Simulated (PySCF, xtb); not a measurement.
C3H6BCl, SMILES C=CCBCl.

GFN2-xTB run with xtb at its own geometry gives an orbital gap of 3.69 eV and a dipole moment of 1.18 D.

Geometry optimised at ωB97X-D3(BJ)/def2-SVP. The values are those of a single conformer.

Problem. What does B3LYP/def2-TZVP run with PySCF give? (Estimate from the structure and the level; the computed values follow.)

Solution. gap 5.63 eV (levels -7.17 and -1.54 eV), dipole 0.96 D.
